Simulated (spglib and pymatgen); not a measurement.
Simulated powder pattern, Cu Kα1, λ = 1.54056 Å (kinematic, ideal powder, no thermal factors, no anomalous dispersion; the 14 strongest lines at most, above 1 %, up to 2θ = 90°):

```csv
2θ (°),I/Imax (%)
21.43,11
23.49,79
28.88,80
32.01,17
41.29,100
41.31,94
48.05,8.8
51.17,13
53.22,11
57.07,12
59.84,27
74.50,10
75.28,13
75.29,26
```

Task: Pick the candidate that matches the pattern.
A) NaS, P-62m (No. 189), a = b = 7.5681 Å, c = 5.3468 Å, α = β = 90.00°, γ = 120.00°
B) Na2S, Pnma (No. 62), a = 7.0640 Å, b = 4.2927 Å, c = 8.3111 Å, α = β = γ = 90.00°
C) NaCl, Fm-3m (No. 225), a = b = c = 5.5881 Å, α = β = γ = 90.00°
D) BeS, F-43m (No. 216), a = b = c = 4.8703 Å, α = β = γ = 90.00°

Result: A, NaS, P-62m (No. 189), a = b = 7.5681 Å, c = 5.3468 Å, α = β = 90.00°, γ = 120.00°

Other candidates: BeS, DFT-relaxed, Materials Project mp-422; Na2S, DFT-relaxed, Materials Project mp-556978; NaCl, DFT-relaxed, Materials Project mp-22862.

The structure is the DFT-relaxed one (GGA, GGA+U or r2SCAN) of Materials Project entry mp-409. Analysis: spglib and pymatgen, 0.01 Å.
